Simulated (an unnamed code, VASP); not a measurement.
## GaN: VASP beside the unnamed code

One calculation is typed for both programs; each brings its own data sets and cutoff. How far apart do they land?

Calculated with the unnamed code; plane waves, with VASP 6.6.1 beside it; single point at PBEsol.

The database entry behind the starting cell differs from later determinations by our own check (thin film, about 0.3 % long), so it need not match the best structure at ambient conditions.

## 1. The starting structure

Symmetry: P6_3mc, No. 186, hexagonal system. Conventional cell: a = 3.197 Å, b = 3.197 Å, c = 5.207 Å, α = 90.00°, β = 90.00°, γ = 120.00°. Ga has 4 N at 1.95 to 1.97 Å nearest. Nearest to N lie 4 Ga at 1.95 to 1.97 Å. Farther neighbours and most contacts between anions are not listed.

## 2. The unnamed code: single point, PBEsol

The unnamed code runs on its default PAW (the set named soft_2) files.

A single point gives forces, pressure and levels at one fixed geometry, so differences don't come from the geometry; what else differs is listed under the comparison.

Contents of input.yaml:

```yaml
crystal:
  lattice:
    - [3.1972, 0.0, 0.0]
    - [-1.5986, 2.768856421, 0.0]
    - [0.0, 0.0, 5.207]
  atoms:
    - { symbol: Ga, position: [0.3333333333, 0.6666666667, 0.0912] }
    - { symbol: Ga, position: [0.6666666667, 0.3333333333, 0.5912] }
    - { symbol: "N", position: [0.3333333333, 0.6666666667, 0.4688] }
    - { symbol: "N", position: [0.6666666667, 0.3333333333, 0.9688] }
hamiltonian:
  xc: pbesol
  pseudopotentials: { kind: paw }
kpoints:
  mp_grid: { grid: [12, 12, 6] }
scf:
  occupations: { method: gaussian, width: 0.05 }
  n_extra_bands: 5
output:
  forces: true
  stress: true
  eigenvalues: true
```

Launch:

```console
$ dft run input.yaml --threads 2 --pin off --max-ram 4608MiB --backend cpu --events-out ev --progress --plain --runs-dir out
```

Numbers of over 12 decimals in the logs are rounded to 6 here.

The log of the run:

```text
scf.n_extra_bands = 5 over 18 filled bands (N_el = 36.0): the run solves 23 bands
Engine: dft, aarch64-unknown-linux-gnu
Pseudopotentials: kind: paw
Pseudopotential: Ga, paw, valence charge 13, recommended cutoff 420 eV (normal), Ga.paw
Pseudopotential: N, paw, valence charge 5, recommended cutoff 420 eV (normal), N.paw
Functional definition: PBEsol
  exchange = pbesol_x
  correlation = pbesol_c
Crystal: 4 atoms, lattice volume = 46.095 Å³
Basis set: ecut = 420 eV, 917 PW (Γ), exchange–correlation on 48×48×72 points (8 copies of the dense FFT grid, shifted against one another)
Bands: 23, of which v1, the nominal top of the filled ones, is band 18 counted from 1 (17 counted from 0)
Symmetry: 12 space group operations
Space group: P63mc (ITA 186), of the structure as read, at distance tolerance 3.6e-5 Å
k-points: 76 of 864 (time reversal used)
Non-local potential: Ga, projectors of the file, l = 0: 2, l = 1: 2, l = 2: 3, l = 3: 1
Non-local potential: N, projectors of the file, l = 0: 2, l = 1: 2, l = 2: 1
PAW form: soft (Blöchl's): semilocal exchange-correlation on the pseudo side does not see the compensation charge
PAW frozen core: Ga, regenerated for the run's functional, and the local potential with it (the file was generated under x = pbe(κ = 0.804, μ = 0.219515), c = pbe(β = 0.066725))
PAW frozen core: N, regenerated for the run's functional, and the local potential with it (the file was generated under x = pbe(κ = 0.804, μ = 0.219515), c = pbe(β = 0.066725))
PAW one-centre angular grid: Ga, 590 points (default); XC on 64 Gauss nodes
PAW one-centre angular grid: N, 110 points (default); XC on 64 Gauss nodes
Initial density: superposition of atomic densities (neutral atoms: chi_scale 0, normalization atom), corrected by the library's trained network
Initial wavefunctions: pseudopotential atomic-orbital guess
Functional: x = pbesol(κ = 0.804, μ = 0.123457), c = pbesol(β = 0.046)
SCF iter   1: F=—  HF=-8245.709823 eV  |F-HF|=—  |Δ(HF+E_count)|=         —  Δρ=1.27e-2  dr2=7.27e-2  ethr=1.77e-3  ⟨swp⟩=5.2  Hψ=6958  notcnv=0
preconditioner: auto → Resta (q_TF=auto, 2.618 Å⁻¹)  ε∞=4.7  [insulator: Δε(μ)=1.700 eV  Ē_g=17.023 eV  σ=0.050 eV  W_gap=1.00  n_scr=22 (ndim 8)  ℏωp=32.8 eV  f_vac=0.010  D(μ)=0.00/eV (n_scr^D=0)  ε∞_Penn≈4.7]
SCF iter   2: F=—  HF=-8245.689414 eV  |F-HF|=—  |Δ(HF+E_count)|=   2.04e-2  Δρ=1.80e-3  dr2=1.45e-3  ethr=2.02e-4  ⟨swp⟩=2.1  Hψ=2956  notcnv=0  defer=75
SCF iter   3: F=—  HF=-8245.689273 eV  |F-HF|=—  |Δ(HF+E_count)|=   1.41e-4  Δρ=8.84e-4  dr2=2.71e-4  ethr=4.03e-6  ⟨swp⟩=2.5  Hψ=2628  notcnv=0  defer=76
SCF iter   4: F=—  HF=-8245.689301 eV  |F-HF|=—  |Δ(HF+E_count)|=   2.79e-5  Δρ=1.97e-4  dr2=1.80e-5  ethr=7.54e-7  ⟨swp⟩=2.5  Hψ=3164  notcnv=0  defer=76
SCF iter   5: F=—  HF=-8245.689284 eV  |F-HF|=—  |Δ(HF+E_count)|=   1.63e-5  Δρ=1.07e-4  dr2=3.45e-6  ethr=5.01e-8  ⟨swp⟩=2.0  Hψ=3030  notcnv=0  defer=76
SCF iter   6: F=-8245.689287 eV  HF=-8245.689287 eV  |F-HF|=3.12e-8  |Δ(HF+E_count)|=   2.56e-6  Δρ=1.69e-5  dr2=9.30e-8  ethr=2.78e-10  ⟨swp⟩=6.7  Hψ=8649  notcnv=0
SCF 1 converged in 6 iterations: F = -8245.689287 eV  dr2 = 9.30e-8
  greatest PAW one-centre occupation: 0.995 electrons in one spin orbital (limit 2), on the Ga atom at site 0 (counted from 0), in its partial waves of l = 2
SCF converged after 6 iterations
Free energy (F): -8245.689287 eV
Harris-Foulkes:  -8245.689287 eV  (|F-HF|=3.12e-8)
Internal energy: -8245.689287 eV  (E = F + TS)
E sigma→0 (E₀):  -8245.689287 eV
Fermi energy:    10.313503 eV
--- Per-component energies (eV) ---
  E_band       = -19.574651
  E_kinetic    = 492.426313
  E_local      = -3918.328405  (includes V_loc(G=0)·N_el)
  E_nonlocal   = 950.984814
  E_hartree    = 1798.597779
  E_xc         = -254.985234
  E_vxc        = -267.216527  (∫ρ·V_xc dr)
  E_paw        = -4152.136269  (= ΣΔE_a)
  E_vpaw       = -874.631613  (= ΣTr[D̂ρ^β])
  E_aug_tail   = 0.000094  (compensation charges beyond the density's cutoff)
  E_ewald      = -3164.030533
  E_core_change = 1.782153  (= ΣΔE_core)
  E_smearing   = -0.000000  (= −TS)
  E_closure    = 0.000000  (closes the sum)
  Σ components = -8245.689287   (vs F -8245.689287, Δ=0.00e0)
--- Forces (eV/Å), atoms counted from 1 ---
  atom   1  Ga     0.00000000    -0.00000000     0.05047816
  atom   2  Ga    -0.00000000     0.00000000     0.05047816
  atom   3  N     -0.00000000    -0.00000000    -0.05049482
  atom   4  N      0.00000000     0.00000000    -0.05049482
  max |Σ_I F_I| component: 3.33e-5 eV/Å
--- Stress (GPa, compression-positive) ---
       -2.323434      -0.000000       0.000000
       -0.000000      -2.323434       0.000000
        0.000000      -0.000000      -2.646146
  P = ⅓ Tr σ = -2.4310 GPa (-24.310 kbar)
--- Band table (eV; the first three rows and the last of 76) ---
  k-point 0: bands = [... 14 lower, 8.3871, 9.3908, 9.4155, 9.4155, 11.2106, 13.5244, 18.4579, 19.1583, ... 1 higher]
  k-point 1: bands = [... 14 lower, 8.4525, 8.5631, 9.3433, 9.3433, 11.9099, 13.5807, 18.2643, 19.1907, ... 1 higher]
  k-point 2: bands = [... 14 lower, 8.6347, 8.6347, 9.1487, 9.1487, 12.9021, 13.6760, 17.8617, 18.2769, ... 1 higher]
  k-point 75: bands = [... 14 lower, 5.2097, 5.2097, 7.9581, 7.9581, 15.6789, 15.6789, 16.6018, 16.6018, ... 1 higher]
```

It took 3.9 s on 2 threads of Arm Neoverse V1, shared host; peak memory 0.37 GiB.

In the SCF lines HF is the Harris–Foulkes energy and dr2 the Hartree energy of the density residual, in eV; the loop may stop once dr2 is under the threshold and the program's other checks hold. Hψ counts applications of the Hamiltonian.

The run ends at a pressure of -2.43 GPa, with forces up to 0.050 eV/Å.

## 3. VASP: single point, PBEsol

The same cell, functional, mesh and smearing now go to VASP, with its own data sets and cutoff.

Lines of VASP's logs that name or quote its potential files are left out.

Contents of INCAR:

```
SYSTEM = GaN
PREC = Accurate
ENCUT = 520
EDIFF = 1E-05
NELM = 100
ISMEAR = 0
SIGMA = 0.05
LREAL = .FALSE.
ALGO = Normal
GGA = PS
NBANDS = 24
LORBIT = 11
LWAVE = .FALSE.
LCHARG = .FALSE.
KPAR = 8
```

Contents of POSCAR:

```
GaN
1.0
    3.1972000000      0.0000000000      0.0000000000
   -1.5986000000      2.7688564210      0.0000000000
    0.0000000000      0.0000000000      5.2070000000
Ga N
2 2
Direct
    0.3333333333      0.6666666667      0.0912000000
    0.6666666667      0.3333333333      0.5912000000
    0.3333333333      0.6666666667      0.4688000000
    0.6666666667      0.3333333333      0.9688000000
```

Contents of KPOINTS:

```
Automatic mesh
0
Gamma
12 12 6
0 0 0
```

The projector-augmented-wave data sets are Ga_d and N (PBE family, release 64).

Launch:

```console
$ mpirun -np 8 vasp_std
```

The log of the run:

```text
[banner, memory and clock lines left out]
running    8 mpi-ranks, on    1 nodes
 distrk:  each k-point on    1 cores,    8 groups
 distr:  one band on    1 cores,    1 groups

 POSCAR found type information on POSCAR GaN
 POSCAR found :  2 types and       4 ions
|                                                                             |
|           W    W    AA    RRRRR   N    N  II  N    N   GGGG   !!!           |
|           W    W   A  A   R    R  NN   N  II  NN   N  G    G  !!!           |
|           W    W  A    A  R    R  N N  N  II  N N  N  G       !!!           |
|           W WW W  AAAAAA  RRRRR   N  N N  II  N  N N  G  GGG   !            |
|           WW  WW  A    A  R   R   N   NN  II  N   NN  G    G                |
|           W    W  A    A  R    R  N    N  II  N    N   GGGG   !!!           |
|                                                                             |
|     For optimal performance we recommend to set                             |
|       NCORE = 2 up to number-of-cores-per-socket                            |
|     NCORE specifies how many cores store one orbital (NPAR=cpu/NCORE).      |
|     This setting can greatly improve the performance of VASP for DFT.       |
|     The default, NCORE=1 might be grossly inefficient on modern             |
|     multi-core architectures or massively parallel machines. Do your        |
|     Unfortunately you need to use the default for GW and RPA                |
|     calculations (for HF NCORE is supported but not extensively tested      |
|     yet).                                                                   |
|                                                                             |

|                                                                             |
|               ----> ADVICE to this user running VASP <----                  |
|                                                                             |
|     You enforced a specific xc type in the INCAR file but a different       |
|     [... a line on the potential file left out ...]
|     I HOPE YOU KNOW WHAT YOU ARE DOING!                                     |
|                                                                             |

 LDA part: xc-table for (Slater+PW92), standard interpolation
 POSCAR, INCAR and KPOINTS ok, starting setup
 FFT: planning ... GRIDC
 FFT: planning ... GRID_SOFT
 FFT: planning ... GRID
 WAVECAR not read
 entering main loop
       N       E                     dE             d eps       ncg     rms          rms(c)
DAV:   1     0.273501599633E+03    0.27350E+03   -0.18094E+04  3864   0.278E+03
DAV:   2     0.397331441535E+01   -0.26953E+03   -0.25719E+03  4016   0.521E+02
DAV:   3    -0.287761841108E+02   -0.32749E+02   -0.32475E+02  4272   0.145E+02
DAV:   4    -0.298438974774E+02   -0.10677E+01   -0.10658E+01  4648   0.290E+01
DAV:   5    -0.298620501762E+02   -0.18153E-01   -0.18143E-01  4360   0.345E+00    0.102E+01
DAV:   6    -0.262476563089E+02    0.36144E+01   -0.11058E+01  6320   0.520E+01    0.307E+00
DAV:   7    -0.263109987374E+02   -0.63342E-01   -0.13622E+00  3864   0.893E+00    0.262E+00
DAV:   8    -0.262882739230E+02    0.22725E-01   -0.23348E-01  6240   0.616E+00    0.996E-01
DAV:   9    -0.262661343836E+02    0.22140E-01   -0.84436E-02  6080   0.469E+00    0.321E-01
DAV:  10    -0.262668935128E+02   -0.75913E-03   -0.47767E-03  4184   0.634E-01    0.800E-02
DAV:  11    -0.262667130688E+02    0.18044E-03   -0.12828E-03  5632   0.647E-01    0.430E-02
DAV:  12    -0.262667268518E+02   -0.13783E-04   -0.14099E-04  3880   0.834E-02    0.518E-02
DAV:  13    -0.262667407308E+02   -0.13879E-04   -0.10042E-05  2640   0.310E-02    0.705E-02
DAV:  14    -0.262668052929E+02   -0.64562E-04   -0.89308E-05  3816   0.722E-02    0.132E-01
DAV:  15    -0.262668393091E+02   -0.34016E-04   -0.28927E-05  2928   0.393E-02    0.167E-01
DAV:  16    -0.262668099275E+02    0.29382E-04   -0.73695E-06  1952   0.435E-02    0.149E-01
DAV:  17    -0.262667563113E+02    0.53616E-04   -0.48265E-05  3720   0.570E-02    0.105E-01
DAV:  18    -0.262667204606E+02    0.35851E-04   -0.86178E-05  5320   0.769E-02    0.367E-02
DAV:  19    -0.262667163149E+02    0.41457E-05   -0.22852E-05  2728   0.398E-02
   1 F= -.26266716E+02 E0= -.26266716E+02  d E =-.695780E-14
```

Hardware: 8 MPI ranks of AMD EPYC 7R43 (Zen 3), shared host.

From OUTCAR (step 3):

```text
ion  position               nearest neighbor table
   1  0.333  0.667  0.091-   4 1.95   4 1.95   4 1.95   3 1.97
   2  0.667  0.333  0.591-   3 1.95   3 1.95   3 1.95   4 1.97
   3  0.333  0.667  0.469-   2 1.95   2 1.95   2 1.95   1 1.97
   4  0.667  0.333  0.969-   1 1.95   1 1.95   1 1.95   2 1.97

  LATTYP: Found a hexagonal cell.
 ALAT       =     3.1972000000
 C/A-ratio  =     1.6286125360

 Subroutine GETGRP returns: Found 12 space group operations
 (whereof  6 operations were pure point group operations)

The static configuration has the point symmetry C_3v.
 The point group associated with its full space group is C_6v.

 Found     76 irreducible k-points:

   k-points           NKPTS =     76   k-points in BZ     NKDIM =     76   number of bands    NBANDS=     24

   dimension x,y,z NGX =    24 NGY =   24 NGZ =   40
   dimension x,y,z NGXF=    48 NGYF=   48 NGZF=   80

   ENCUT  =  520.0 eV  38.22 Ry    6.18 a.u.   5.94  5.94  9.68*2*pi/ulx,y,z

   NELECT =      36.0000    total number of electrons

 k-points in reciprocal lattice and weights: Automatic mesh
   0.00000000  0.00000000  0.00000000       0.001
   0.08333333  0.00000000  0.00000000       0.007
   0.16666667  0.00000000  0.00000000       0.007
   0.25000000  0.00000000  0.00000000       0.007
   0.33333333  0.00000000  0.00000000       0.007
   0.41666667  0.00000000  0.00000000       0.007
   0.50000000  0.00000000  0.00000000       0.003
   0.08333333  0.08333333  0.00000000       0.007
   0.16666667  0.08333333  0.00000000       0.014
[...]
0.33333333  0.25000000  0.50000000       0.014
   0.33333333  0.33333333  0.50000000       0.002

 average (electrostatic) potential at core
       1 -63.4094       2 -63.4094       3 -62.2455       4 -62.2455

 E-fermi :   5.3235

 k-point     1 :       0.0000    0.0000    0.0000
  band No.  band energies     occupation
    ...
     14       4.0549      2.00000
     15       4.0549      2.00000
     16       5.0597      2.00000
     17       5.0839      2.00000
     18       5.0839      2.00000
     19       6.8978      0.00000
     20       9.2030      0.00000
     21      14.1357      0.00000
     22      14.8311      0.00000
     23      14.8311      0.00000
    ...

 k-point     2 :       0.0833    0.0000    0.0000
  band No.  band energies     occupation
    ...
     14       3.5326      2.00000
     15       3.9087      2.00000
     16       4.4440      2.00000
     17       4.9923      2.00000
     18       5.0211      2.00000
     19       7.4849      0.00000
     20       9.6464      0.00000
     21      13.9514      0.00000
     22      14.3318      0.00000
     23      15.0154      0.00000
    ...

 k-point     3 :       0.1667    0.0000    0.0000
  band No.  band energies     occupation
    ...
     14       2.3586      2.00000
     15       3.3435      2.00000
     16       3.5446      2.00000
     17       4.7759      2.00000
     18       4.8390      2.00000
     19       8.4251      0.00000
     20      10.4909      0.00000
     21      13.1031      0.00000
     22      13.8597      0.00000
     23      15.3428      0.00000
    ...

  Total       -0.7601554     -0.7601554     -0.8340866      0.0000000      0.0000000      0.0000000
  in kB      -26.4213588    -26.4213588    -28.9910470      0.0000000      0.0000000      0.0000000
  external PRESSURE =     -27.2779215 kB  Pullay stress =       0.0000000 kB

  energy-cutoff  :      520.00
  volume of cell :       46.10
      direct lattice vectors                 reciprocal lattice vectors
     3.197200000  0.000000000  0.000000000     0.312773677  0.180579967  0.000000000
    -1.598600000  2.768856421  0.000000000     0.000000000  0.361159933  0.000000000
     0.000000000  0.000000000  5.207000000     0.000000000  0.000000000  0.192049165

 POSITION                                       TOTAL-FORCE (eV/Angst)
 -----------------------------------------------------------------------------------
     -0.00000      1.84590      0.47488        -0.000000      0.000000      0.049016
      1.59860      0.92295      3.07838         0.000000      0.000000      0.049016
     -0.00000      1.84590      2.44104         0.000000     -0.000000     -0.049016
      1.59860      0.92295      5.04454        -0.000000     -0.000000     -0.049016
 -----------------------------------------------------------------------------------
    total drift:                               -0.000001     -0.000002      0.002223

  FREE ENERGIE OF THE ION-ELECTRON SYSTEM (eV)
  ---------------------------------------------------
  free  energy   TOTEN  =       -26.2667163149 eV

  energy  without entropy=      -26.2667163149  energy(sigma->0) =      -26.26671631

 total charge
# of ion       s       p       d       tot
------------------------------------------
    1        0.788   0.893  10.175  11.856
    2        0.788   0.893  10.175  11.856
    3        1.217   2.500   0.000   3.717
    4        1.217   2.500   0.000   3.717
--------------------------------------------------
tot          4.011   6.785  20.350  31.147

[... 3 further parts left out ...]
```

The run ends at a pressure of -2.73 GPa, with forces up to 0.049 eV/Å.

## 4. Side by side

Known differences besides the potentials themselves: the cutoff is 420 eV in the unnamed code and 520 eV in VASP; the unnamed code makes its cores anew for this functional, VASP keeps those of its PBE data sets; VASP leaves aspherical gradient terms in its spheres out (LASPH is not set), the unnamed code keeps them. Total energies have different zeros and are not compared.

Compared:

```csv
quantity,unnamed code,VASP,difference
pressure (GPa),-2.43,-2.73,+0.30
pressure without the unnamed code's Pulay correction (GPa),-2.95,-2.73,-0.22
gap on the k mesh (eV),1.795,1.814,-0.019
```

Forces (eV/Å; atoms numbered as in POSCAR):

```csv
atom,"unnamed code x, y, z","VASP x, y, z"
Ga1,"0.000, 0.000, 0.050","0.000, 0.000, 0.049"
Ga2,"0.000, 0.000, 0.050","0.000, 0.000, 0.049"
N3,"0.000, 0.000, -0.050","0.000, 0.000, -0.049"
N4,"0.000, 0.000, -0.050","0.000, 0.000, -0.049"
```

The forces differ by 0.8 meV/Å r.m.s., which is 3.0 % of the r.m.s. force of 0.03 eV/Å (both taken over all components). A gap on the mesh is an upper bound, since the band edges may lie between its points. The unnamed code's pressure holds a Pulay correction of 0.52 GPa; VASP's holds none.

## 5. Summary of results

```json
{"difference in gap on the k mesh (single point, PBEsol)": "-0.019 eV"}
```

In words: The difference in gap on the k mesh is -0.019 eV (single point, PBEsol), within the 0.08 eV picked in this series as the mark of a large difference. 1 further run of this series is not shown here. Such differences can come from data sets, numerical settings and the points named under the comparisons, not from the functional's error against experiment.

[Lines on the potential files, build, host, timing and source positions are cut from VASP's logs without a mark.]

[Logs are printed without paths, hosts, clocks, repeated set-up lines and the standing remarks that a program may print on its own settings, such as how far it seeks lower states.]

[Hosts, paths, dates, database ids (printed as entryN), source tags and the programs' standing remarks are cut or masked in the printed files.]
